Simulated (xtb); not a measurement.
SiClI3, SMILES I[Si](I)(I)Cl. All values are semi-empirical tight-binding results from xtb (GFN2-xTB unless named), good for trends rather than for accurate numbers. The structure is a stationary point at GFN2-xTB.

Optimised geometry:

```xyz
5

Cl     0.0000     0.0000     2.5622
Si     0.0000     0.0000     0.5539
I     -1.9935     1.1509    -0.3227
I      1.9935     1.1509    -0.3227
I      0.0000    -2.3019    -0.3227
```

```yaml
point_group_as_xtb_finds_it: C3v
orbital_gap: 4.80 eV
zero_point_energy: 3.0 kcal/mol
G − E(el) at 298.15 K (modified RRHO): -20.4 kcal/mol
static polarisability (D4 model): 137.0 bohr³
solvation energy, GFN2-xTB/ALPB(water): -2.9 kcal/mol
solvation energy, GFN2-xTB/ALPB(thf): -10.3 kcal/mol
```

Computed atomic charges and the Wiberg bond orders between heavy atoms:
charges (e) Cl1 -0.22, Si2 0.55, I3 -0.11, I4 -0.11, I5 -0.11. Bond orders Cl1–Si2 1.07, Si2–I3 1.04, Si2–I4 1.04, Si2–I5 1.04.
